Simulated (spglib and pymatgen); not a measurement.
This cell was written in a non-standard basis with a shifted origin.

```xyz
36
Lattice="4.4924 8.8090 -11.7280 9.8738 3.7033 -6.2642 1.5980 -5.4330 -0.6931" Properties=species:S:1:pos:R:3 pbc="T T T"
Ba     8.2460     2.9917   -10.8346
Ba     4.6973     1.2601    -5.4435
Ba     7.8969    -0.7012    -6.1743
Ba     8.8406     6.3762   -12.5111
Cu     6.6526     2.1607    -7.9948
Cu    11.3604     3.9926   -11.4997
Cu     5.9416    -1.6018    -3.6229
Cu     5.7262     5.3753   -11.8460
Dy     9.1501     2.7362    -6.7475
Dy    10.5115     0.4658    -9.2945
Dy     3.4441    -2.1773    -4.8702
Dy     5.7327     5.0165    -9.0183
Dy     2.0827     0.0930    -2.3232
Dy    11.3539     4.3514   -14.3274
Dy    14.2129     5.4161   -16.0817
Dy    12.7475     7.6551   -13.5282
O      7.1933     2.0331    -5.7473
O     10.5111     5.0188   -10.0146
O     11.4078     8.9171   -15.0224
O     11.7894     5.7190   -12.4765
O      5.2972     3.6489   -10.8692
O      4.9594    -3.3761    -3.5464
O      7.4762     5.7012   -10.3657
O      1.3014    -1.8022    -1.2641
O      2.0831    -4.4599    -1.6031
O      4.8971     3.1085    -7.9843
O      5.6789     0.4508    -8.3233
O      7.6348     3.9350    -8.0714
O      8.4219     1.2589    -8.4127
O      5.4009    -1.4742    -5.8704
O      4.5101     6.3250   -10.5278
O     12.1895     6.2594   -15.3614
O     12.5766     3.0429   -12.8178
O     11.2928     2.3611   -10.3536
O      9.6104     3.6667   -12.9800
O      4.1723    -0.7000    -3.2050
```

Problem. What is the symmetry of this crystal? Give space group, standard cell and sites.

Solution. Orthorhombic, point group mmm, Pearson symbol oP36; the primitive cell holds 36 atoms. Sites, in one of the equivalent choices of origin:

Space group Pnma (No. 62); a = 12.2657 Å, b = 5.7054 Å, c = 7.2337 Å, α = 90.00°, β = 90.00°, γ = 90.00°

| atom | site | symmetry | x | y | z |
|---|---|---|---|---|---|
| Ba | 4c | .m. | 0.0961 | 0.7500 | 0.0665 |
| Dy | 4c | .m. | 0.0737 | 0.2500 | 0.3957 |
| Dy | 4c | .m. | 0.2868 | 0.2500 | 0.1112 |
| Cu | 4c | .m. | 0.1607 | 0.2500 | 0.7803 |
| O | 4c | .m. | 0.0994 | 0.2500 | 0.0830 |
| O | 8d | 1 | 0.2280 | 0.5037 | 0.3534 |
| O | 8d | 1 | 0.0683 | 0.0054 | 0.6605 |

Coordinates from mp-22550 of the Materials Project (computed, not measured). (spglib and pymatgen; tolerance 0.01 Å.)
